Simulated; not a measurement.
# The stack of 2H-MoSSe under 2H-WSe2, upper layer turned by 180° between two gates, part 2 of 3

Wanted: Fermi level and gate voltage of the stack of 2H-MoSSe under 2H-WSe2, upper layer turned by 180° as it is charged.

Plane-wave DFT, PBE-D3(BJ), built-in PAW.

So far. Step 2 (Relaxation): The lattice constant a goes from 3.285 to 3.249 Å.

**3. Gated layer, added electrons 0**

The slab is cut off from its images along the normal. A charged sheet stands for each gate, the layer takes the opposite charge, and a barrier ahead of the sheet keeps electrons from leaking to it. The uncharged case sets the zero; a dense mesh is needed because few carriers fill a small part of the zone.

The cell differs from the one that the last finished run ended in (c 51.383 → 49.774 Å).

The input, input.yaml:

```yaml
crystal:
  lattice:
    - [3.2488688474, 0.0, 0.0]
    - [-1.6244344237, 2.8136029554, 0.0]
    - [0.0, 0.0, 49.7737429211]
  atoms:
    - { symbol: Se, position: [0.3333333333, 0.6666666667, 0.403827376] }
    - { symbol: Mo, position: [0.0, 0.0, 0.4379203901] }
    - { symbol: S, position: [0.3333333333, 0.6666666667, 0.4684808562] }
    - { symbol: Se, position: [0.0, 0.0, 0.5279666276] }
    - { symbol: W, position: [0.3333333333, 0.6666666667, 0.5620618165] }
    - { symbol: Se, position: [0.0, 0.0, 0.596172624] }
  periodic: [true, true, false]
  symmetry: { detect: true }
kpoints:
  mp_grid: { grid: [54, 54, 1] }
  band_path:
    path: [[0, 0, 0], [0.5, 0, 0], [0.33333333, 0.33333333, 0], [0, 0, 0]]
    npoints: 16
hamiltonian:
  xc: pbe
  dispersion: d3bj
scf:
  occupations: { method: fermi_dirac, width: 0.02585 }
  convergence: { dr2_threshold: 1.0e-10 }
output:
  forces: true
  eigenvalues: true
  dos: { projected: true, e_range: [-3, 3], de: 0.01 }
  write_potential: true
  write_density: true
  volumetric_format: npy
  elf: true
external_charges:
  - { charge: 0, barrier: 10, axis: 3, height: 34.174, sigma: 0.25 }
  - { charge: 0, barrier: 10, axis: 3, height: 15.6, sigma: 0.25 }
```

Command:

```bash
$ dft run input.yaml --threads 4 --pin off --max-ram 12288MiB --backend cpu --events-out ev --progress --plain --runs-dir out
```

Numbers of over 12 decimals in the logs are rounded to 6 here.

What it wrote:

```text
[...]
Crystal: 6 atoms, lattice volume = 454.983 Å³
Basis set: ecut = 420 eV, 9083 PW (Γ), exchange–correlation on 48×48×720 points (8 copies of the dense FFT grid, shifted against one another)
Bands: 50, of which v1, the nominal top of the filled ones, is band 41 counted from 1 (40 counted from 0)
Symmetry: 6 space group operations
[...]
k-points: 271 of 2916 (time reversal used)
[...]
SCF iter   1: F=—  HF=-32656.450145 eV  |F-HF|=—  |Δ(HF+E_count)|=         —  Δρ=3.18e-3  dr2=2.78e-1  ethr=1.77e-3  ⟨swp⟩=18.0  Hψ=95570  notcnv=0  defer=91
[...]
SCF iter  16: F=-32656.433311 eV  HF=-32656.433311 eV  |F-HF|=1.09e-10  |Δ(HF+E_count)|=  4.37e-11  Δρ=1.33e-8  dr2=2.31e-12  ethr=1.00e-12  ⟨swp⟩=10.3  Hψ=75922  notcnv=0
SCF 1 converged in 16 iterations: F = -32656.433311 eV  dr2 = 2.31e-12
[...]
NSCF: frozen V_eff on 49 k-points
[...]
SCF converged after 16 iterations
Free energy (F): -32656.433311 eV
[...]
Internal energy: -32656.433311 eV  (E = F + TS)
E sigma→0 (E₀):  -32656.433311 eV
Entropy (-TS):   -0.000000 eV (-0.000 meV/atom)
Fermi energy:    -4.370559 eV
[...]
--- Forces (eV/Å), atoms and charges each counted from 1 ---
  atom   1  Se     0.00000000    -0.00000000     0.00002309
  atom   2  Mo     0.00000000    -0.00000000    -0.00000289
  atom   3  S      0.00000000    -0.00000000     0.00002808
  atom   4  Se     0.00000000     0.00000000     0.00010362
  atom   5  W      0.00000000    -0.00000000    -0.00024211
  atom   6  Se     0.00000000     0.00000000     0.00008645
  external charge   1     0.00000000     0.00000000     0.00039036
  external charge   2     0.00000000     0.00000000    -0.00038649
  max |Σ_I F_I| component, the external charges' with the atoms': 1.27e-7 eV/Å
--- Band table (eV; the first three rows and the last of 271) ---
  k-point 0: bands = [... 37 lower, -5.7863, -5.7863, -5.6256, -4.7325, -2.7886, -2.7886, -2.4349, -2.4349, ... 5 higher]
  k-point 1: bands = [... 37 lower, -5.7962, -5.7917, -5.6214, -4.7393, -2.7962, -2.7817, -2.4565, -2.4404, ... 5 higher]
  k-point 2: bands = [... 37 lower, -5.8255, -5.8062, -5.6113, -4.7601, -2.8183, -2.7621, -2.5175, -2.4561, ... 5 higher]
  k-point 270: bands = [... 37 lower, -7.5681, -7.1659, -5.5993, -4.7292, -4.0262, -2.8902, -2.8491, -2.2809, ... 5 higher]
```

It took 5.9 min on 4 threads of Arm Neoverse V1, shared host; peak memory 3.8 GiB.

Reading the cycles: dr2 is the Hartree energy of the density residual (eV), the measure of convergence; HF is the Harris–Foulkes estimate of the energy, which meets the free energy F at convergence.

This step gave:

* gap along the path: 0.7030 eV
* smallest direct gap along the path: 0.7030 eV
* gap, the smaller of path and mesh: 0.7030 eV
* potential beyond the upper barrier and gate, less the barrier, from the Fermi level: 4.669 eV

Running mean over a fixed 2.6 Å (it still follows the layers) of the planar mean; beyond a gate it holds the 10 eV model barrier. Electron's electrostatic potential energy less the Fermi level against z:

```
z (Å)  electron's electrostatic potential energy less the Fermi level (eV)
    4                                                                 14.1
    5                                                                 14.1
    6                                                                 14.1
    7                                                                 14.1
    8                                                                 14.1
    9                                                                 14.1
   10                                                                 14.1
   11                                                                 14.1
   12                                                                 14.1
   13                                                                 14.1
   14                                                                 14.0
   15                                                                 11.4
   16                                                                 7.55
   17                                                                 4.27
   18                                                                 3.38
   19                                                              -0.0831
   20                                                                -4.36
   21                                                                -10.4
   22                                                                -11.4
   23                                                                -8.61
   24                                                                -2.18
   25                                                               -0.425
   26                                                                -2.89
   27                                                                -9.02
   28                                                                -10.1
   29                                                                -8.79
   30                                                                -2.60
   31                                                                 1.42
   32                                                                 4.33
   33                                                                 5.36
   34                                                                 9.01
   35                                                                 12.8
   36                                                                 14.7
   37                                                                 14.7
   38                                                                 14.7
   39                                                                 14.7
   40                                                                 14.7
   41                                                                 14.7
   42                                                                 14.7
   43                                                                 14.7
   44                                                                 14.7
   45                                                                 14.7
   46                                                                 14.7
```

The density of states has structure finer than the step of the table below, so its rows give means over 0.1 eV, whole bins alone (the curve runs from -3 to 2.34 eV). Peaks (eV: height): -2.59: 8.59, -1.80: 8.49, 0.86: 13.1, 1.09: 9.68, 1.89: 8.61, 2.14: 11.3, 2.22: 8.11.

Table of density of states by energy, zero at the Fermi level of the run, which the smearing sets inside the gap; means over each step:

```
energy (eV)  density of states (states/eV a cell)
       -2.9                                  5.77
       -2.8                                  5.65
       -2.7                                  5.70
       -2.6                                  7.76
       -2.5                                  6.11
       -2.4                                  5.39
       -2.3                                  6.05
       -2.2                                  5.62
       -2.1                                  4.43
       -2.0                                  4.53
       -1.9                                  3.74
       -1.8                                  6.76
       -1.7                                  5.59
       -1.6                                  4.94
       -1.5                                  4.13
       -1.4                                  2.70
       -1.3                                  2.97
       -1.2                                  3.94
       -1.1                                  3.49
       -1.0                                  3.00
       -0.9                                  2.40
       -0.8                                  1.86
       -0.7                                  1.39
       -0.6                                  1.06
       -0.5                                 0.864
       -0.4                                 0.693
       -0.3                                     0
       -0.2                                     0
       -0.1                                     0
        0.0                                     0
        0.1                                     0
        0.2                                     0
        0.3                                0.0139
        0.4                                 0.417
        0.5                                  1.24
        0.6                                  2.77
        0.7                                  4.27
        0.8                                  5.61
        0.9                                  3.27
        1.0                                  2.01
        1.1                                  6.04
        1.2                                  5.65
        1.3                                  5.42
        1.4                                  4.88
        1.5                                  4.31
        1.6                                  4.99
        1.7                                  4.85
        1.8                                  4.31
        1.9                                  6.60
        2.0                                  4.54
        2.1                                  5.99
        2.2                                  6.79
```

Projected DOS per atom over height of the atomic layer and energy from the Fermi level. Layers: Se Mo S Se W Se from below.

Ten even steps from '_' (0.00 states/eV) to '@' (3.48 states/eV), each cell a mean:
```
..::....%%..
..--..__++..
..--..__==..
..++::__::__
::%%::__..__
..++..______
::@@..______
__::________
____________
____________
____________
________..__
________::__
______..==..
______..++::
__--__..::..
..++..::::::
__--..::::::
::....::--::
--....--::::
--::::--::--
==----......
```
Columns: height of the atomic layer (Å) from 20.1 to 29.7 (not evenly spaced); rows upwards: energy from the Fermi level (eV) from -2.98 to 2.32.

The electronic bands at the labelled points (eV, zero at the Fermi level of the run, which the smearing sets inside the gap):

```
  point  band 38  band 39  band 40  band 41  band 42  band 43  band 44  band 45
      Γ    -1.42    -1.42    -1.25    -0.36     1.58     1.58     1.94     1.94
halfway    -2.12    -1.81    -1.77    -1.38     0.76     1.12     1.43     1.89
      M    -2.00    -1.85    -1.41    -1.12     0.87     1.29     2.28     2.45
halfway    -3.01    -2.61    -1.48    -0.72     0.75     1.56     1.98     2.07
      K    -3.20    -2.80    -1.23    -0.36     0.34     1.48     1.52     2.09
halfway    -2.31    -1.81    -1.70    -1.14     0.52     1.08     1.14     1.66
      Γ    -1.42    -1.42    -1.25    -0.36     1.58     1.58     1.94     1.94
```

ELF in the ca plane at fractional y = 0.667, with atoms of Se and S and W within 0.2 Å of it. It is the smooth field of the valence electrons, not physical close to the nuclei.

Values, 5 rows by 16 columns, each cell a mean:
```
0.00 0.00 0.00 0.00 0.00 0.02 0.13 0.29 0.21 0.24 0.25 0.09 0.43 0.71 0.51 0.34
0.00 0.00 0.00 0.00 0.01 0.14 0.48 0.59 0.30 0.27 0.59 0.36 0.29 0.64 0.41 0.29
0.00 0.00 0.00 0.00 0.05 0.51 0.84 0.58 0.49 0.45 0.60 0.81 0.10 0.28 0.42 0.57
0.00 0.00 0.00 0.00 0.07 0.58 0.86 0.41 0.49 0.47 0.38 0.86 0.10 0.20 0.46 0.48
0.00 0.00 0.00 0.00 0.02 0.28 0.71 0.71 0.40 0.34 0.76 0.58 0.19 0.52 0.37 0.40
```
Columns run along c (16.0 Å, from fractional 0.26 to 0.58 of the cell), rows up along a (3.2 Å). Atoms in or near the plane, at fractional coordinates: Se at (0.40, 0.33), S at (0.47, 0.33), W at (0.56, 0.33).

Valence density in the ca plane at fractional y = 0.667, with atoms of Se and S and W within 0.2 Å of it. It is the smooth field of the valence electrons, not physical close to the nuclei.

Ten steps, logarithmic in the rise over the least value, from '0' (0 e/Å³) to '9' (22 e/Å³), each cell a mean:
```
00000000000000011112322111000012222211112222
00000000000000011112321111000012222211112222
00000000000001122222222222100011222222222221
00000000000012355321112333310001112355532111
00000000000013699631123333321000112466652110
00000000000013699631123323321000012466652110
00000000000012466421122333310000112356542111
00000000000001222222222222110001222223322221
```
Columns run along c (16.0 Å, from fractional 0.29 to 0.61 of the cell), rows up along a (3.2 Å). Atoms in or near the plane, at fractional coordinates: Se at (0.40, 0.33), S at (0.47, 0.33), W at (0.56, 0.33).

Electrostatic potential energy in the ca plane at fractional y = 0.667, with atoms of Se and S and W within 0.2 Å of it. With pseudopotentials it is smooth inside the atoms' cores, unlike the true potential.

Ten even steps from '0' (-48 eV) to '9' (8 eV), each cell a mean:
```
88777764467788888876567777776567888888888999
88777764467788888876567777776567888888888999
87666766667667888877677655677677888888888999
75444577775224788887775200267778888888888999
64565477762111578888874000047888888888888999
64565467762121578888873000037888888888888999
74444577764113688888775100157788888888888999
77656766667667788877777544577777888888888999
```
Columns run along c (16.0 Å, from fractional 0.38 to 0.71 of the cell; values clipped at the 3rd and 97th percentile), rows up along a (3.2 Å). Atoms in or near the plane, at fractional coordinates: Se at (0.40, 0.33), S at (0.47, 0.33), W at (0.56, 0.33).

The gap, the smaller of path and mesh, is 0.703 eV.

**4. Gated layer, added electrons 0.5×10¹³ per cm²**

input.yaml, the sections that differ from step 3:

```yaml
total_charge: -0.00457
kpoints:
  mp_grid: { grid: [54, 54, 1] }
output:
  forces: true
  eigenvalues: true
  write_potential: true
  write_density: true
  volumetric_format: npy
external_charges:
  - { charge: 0, barrier: 10, axis: 3, height: 34.174, sigma: 0.25 }
  - { charge: 0.002285, axis: 3, height: 35.674, sigma: 0.5 }
  - { charge: 0, barrier: 10, axis: 3, height: 15.6, sigma: 0.25 }
  - { charge: 0.002285, axis: 3, height: 14.1, sigma: 0.5 }
# crystal, hamiltonian, scf: as in step 3
```

What it wrote:

```text
[...]
Crystal: 6 atoms, lattice volume = 454.983 Å³
Basis set: ecut = 420 eV, 9083 PW (Γ), exchange–correlation on 48×48×720 points (8 copies of the dense FFT grid, shifted against one another)
Bands: 50, of which v1, the nominal top of the filled ones, is band 41 counted from 1 (40 counted from 0)
Symmetry: 6 space group operations
[...]
k-points: 271 of 2916 (time reversal used)
[...]
SCF iter   1: F=—  HF=-32657.976254 eV  |F-HF|=—  |Δ(HF+E_count)|=         —  Δρ=3.07e-2  dr2=7.00e0  ethr=3.10e-3  ⟨swp⟩=22.1  Hψ=98531  notcnv=0
[...]
SCF iter  21: F=-32656.451395 eV  HF=-32656.451395 eV  |F-HF|=8.19e-10  |Δ(HF+E_count)|=  7.28e-12  Δρ=9.53e-8  dr2=8.71e-11  ethr=1.00e-12  ⟨swp⟩=28.2  Hψ=125767  notcnv=0
SCF 1 converged in 21 iterations: F = -32656.451395 eV  dr2 = 8.71e-11
[...]
SCF converged after 21 iterations
Free energy (F): -32656.451395 eV
[...]
Internal energy: -32656.451043 eV  (E = F + TS)
E sigma→0 (E₀):  -32656.451219 eV
Entropy (-TS):   -0.000352 eV (-0.059 meV/atom)
Fermi energy:    -3.801996 eV
[...]
--- Forces (eV/Å), atoms and charges each counted from 1 ---
  atom   1  Se     0.00000000    -0.00000000     0.00609348
  atom   2  Mo    -0.00000000     0.00000000     0.00325021
  atom   3  S      0.00000000    -0.00000000    -0.00961363
  atom   4  Se     0.00000000     0.00000000    -0.00172360
  atom   5  W      0.00000000    -0.00000000     0.00379969
  atom   6  Se     0.00000000     0.00000000    -0.00181054
  external charge   1     0.00000000     0.00000000     0.00041165
  external charge   2     0.00000000     0.00000000    -0.00005167
  external charge   3     0.00000000     0.00000000    -0.00040696
  external charge   4     0.00000000     0.00000000     0.00005167
  max |Σ_I F_I| component, the external charges' with the atoms': 3.05e-7 eV/Å
--- Band table (eV; the first three rows and the last of 271) ---
  k-point 0: bands = [... 37 lower, -5.5839, -5.5839, -5.4089, -4.5150, -2.5514, -2.5514, -2.1987, -2.1987, ... 5 higher]
  k-point 1: bands = [... 37 lower, -5.5938, -5.5884, -5.4054, -4.5219, -2.5589, -2.5445, -2.2204, -2.2042, ... 5 higher]
  k-point 2: bands = [... 37 lower, -5.6231, -5.6010, -5.3967, -4.5428, -2.5811, -2.5249, -2.2815, -2.2198, ... 5 higher]
  k-point 270: bands = [... 37 lower, -7.3398, -6.9621, -5.3612, -4.5265, -3.7861, -2.6877, -2.6183, -2.0445, ... 5 higher]
```

Elapsed: 6.2 min, on 4 threads; peak memory 3.7 GiB.

This step gave:

* energy at zero smearing: -32656.4512 eV
* potential beyond the upper barrier and gate, less the barrier, from the Fermi level: 4.082 eV

Against the uncharged case this takes +0.57 V.

**5. Gated layer, added electrons -0.5×10¹³ per cm²**

input.yaml: that of step 4 with these lines changed.

```diff
@@ -14,3 +14,3 @@
   symmetry: { detect: true }
-total_charge: -0.00457
+total_charge: 0.00457
 kpoints:
@@ -31,4 +31,4 @@
   - { charge: 0, barrier: 10, axis: 3, height: 34.174, sigma: 0.25 }
-  - { charge: 0.002285, axis: 3, height: 35.674, sigma: 0.5 }
+  - { charge: -0.002285, axis: 3, height: 35.674, sigma: 0.5 }
   - { charge: 0, barrier: 10, axis: 3, height: 15.6, sigma: 0.25 }
-  - { charge: 0.002285, axis: 3, height: 14.1, sigma: 0.5 }
+  - { charge: -0.002285, axis: 3, height: 14.1, sigma: 0.5 }
```

What it wrote:

```text
[...]
Crystal: 6 atoms, lattice volume = 454.983 Å³
Basis set: ecut = 420 eV, 9083 PW (Γ), exchange–correlation on 48×48×720 points (8 copies of the dense FFT grid, shifted against one another)
Bands: 50, of which v1, the nominal top of the filled ones, is band 41 counted from 1 (40 counted from 0)
Symmetry: 6 space group operations
[...]
k-points: 271 of 2916 (time reversal used)
[...]
--- Band table (eV; the first three rows and the last of 271) ---
  k-point 0: bands = [... 37 lower, -6.0165, -6.0165, -5.8439, -4.9551, -3.0004, -3.0004, -2.6435, -2.6435, ... 5 higher]
  k-point 1: bands = [... 37 lower, -6.0264, -6.0214, -5.8400, -4.9620, -3.0078, -2.9935, -2.6651, -2.6490, ... 5 higher]
  k-point 2: bands = [... 37 lower, -6.0558, -6.0347, -5.8307, -4.9828, -3.0298, -2.9740, -2.7260, -2.6645, ... 5 higher]
  k-point 270: bands = [... 37 lower, -7.7819, -7.3926, -5.8095, -4.9596, -4.2367, -3.1212, -3.0613, -2.4906, ... 5 higher]
[key lines of the parts left out:]
SCF converged after 21 iterations
Free energy (F): -32656.411484 eV
Fermi energy:    -4.923363 eV
```

The job ended after 6.4 min (4 threads; peak memory 3.8 GiB; 25 min of CPU time).

Against the uncharged case this takes -0.55 V.

[end of part 2 of 3]

[Logs are printed without paths, hosts, clocks, repeated set-up lines and the standing remarks that a program may print on its own settings, such as how far it seeks lower states.]

[Hosts, paths, dates, database ids (printed as entryN), source tags and the programs' standing remarks are cut or masked in the printed files.]

[Maps of the electrostatic potential energy from the program leave out the sawtooth potential of an applied field or a dipole correction, so their vacuum need not be flat; planar profiles and work functions include it.]

[The density of states shown here was stored with 400 of the rows of the run's finer table, so its peaks can read low, often by over a quarter, or be missed, and its means over a window can be off by a tenth or more.]
